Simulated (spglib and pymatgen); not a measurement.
## Yb$_{3}$SnO in Pm-3m

Space group Pm-3m (No. 221); a = b = c = 4.768 Å, α = β = γ = 90.00°

```csv
atom,site,symmetry,x,y,z
Yb,3c,4/mm.m,0.0000,0.5000,0.5000
Sn,1a,m-3m,0.0000,0.0000,0.0000
O,1b,m-3m,0.5000,0.5000,0.5000
```

### Question
How many optical modes are there at Γ, of which symmetry, and which show in IR and Raman spectra?

### Answer
Point group m-3m, 5 atoms in the primitive cell, 15 modes. Γ = 4T1u + T2u. Acoustic: T1u. IR active: 3T1u. Raman active: none. Silent: T2u. (Labels as in phonopy's character tables, standard setting.)

Coordinates from mp-11651 of the Materials Project (computed, not measured). By spglib and pymatgen, symprec 0.01 Å.
